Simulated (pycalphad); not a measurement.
# Effect of Zn content in Cu-Zn

Source of the numbers: pycalphad with the COST 507 light-alloy database (1999); pressure 1 atm. No gas phase is included, though pure Zn would boil below 1329 K. The data set is of 1999 and partly superseded. Amounts are mole fractions of atoms. Kinetics are ignored, which matters at the lower temperatures.

**Question.** One of these alloys has its liquidus at 1329 K, its solidus at 1319 K, and holds fcc 1.00 at 690 K. Which?
A) Cu-23.46Zn (wt.%)
B) Cu-31.21Zn (wt.%)
C) Cu-7.853Zn (wt.%)

**Answer.** C, Cu-7.853Zn (wt.%). The others: Cu-23.46Zn (wt.%), liquidus 1257, solidus 1232; Cu-31.21Zn (wt.%), liquidus 1215, solidus 1184
